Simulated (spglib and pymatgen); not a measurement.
Space group Cmc2₁ (No. 36); a = 4.7801 Å, b = 7.0640 Å, c = 7.5894 Å, α = 90.00°, β = 90.00°, γ = 90.00°

```json
[
 {"atom": "Ag", "site": "4a", "symmetry": "m..", "x": "0.0000", "y": "0.4935", "z": "0.3088"},
 {"atom": "Ag", "site": "4a", "symmetry": "m..", "x": "0.0000", "y": "0.1060", "z": "0.0646"},
 {"atom": "S", "site": "4a", "symmetry": "m..", "x": "0.0000", "y": "0.7167", "z": "0.0638"}
]
```

In the conventional cell, repeated periodically, the Ag atom at (0.0000, 0.4935, 0.3088) of the first cell is replaced by Sc; no atom relaxes.

What space group results, and how do the sites split?

Monoclinic, point group m (order 2, from 4), Pearson symbol mP12. Sites in one of the equivalent settings:

Space group Pm (No. 6); a = 7.064 Å, b = 4.780 Å, c = 7.589 Å, α = β = γ = 90.00°

```tsv
atom	site	symmetry	x	y	z
Ag	1b	m	0.9935	0.5000	0.3088
Ag	1b	m	0.0065	0.5000	0.8088
Ag	1b	m	0.6060	0.5000	0.0646
Ag	1b	m	0.3940	0.5000	0.5646
S	1b	m	0.7833	0.5000	0.5638
S	1b	m	0.2167	0.5000	0.0638
Sc	1a	m	0.4935	0.0000	0.3088
Ag	1a	m	0.5065	0.0000	0.8088
Ag	1a	m	0.1060	0.0000	0.0646
Ag	1a	m	0.8940	0.0000	0.5646
S	1a	m	0.2833	0.0000	0.5638
S	1a	m	0.7167	0.0000	0.0638
```

The structure is the DFT-relaxed one (GGA, GGA+U or r2SCAN) of Materials Project entry mp-32669. Analysis: spglib and pymatgen, 0.01 Å.
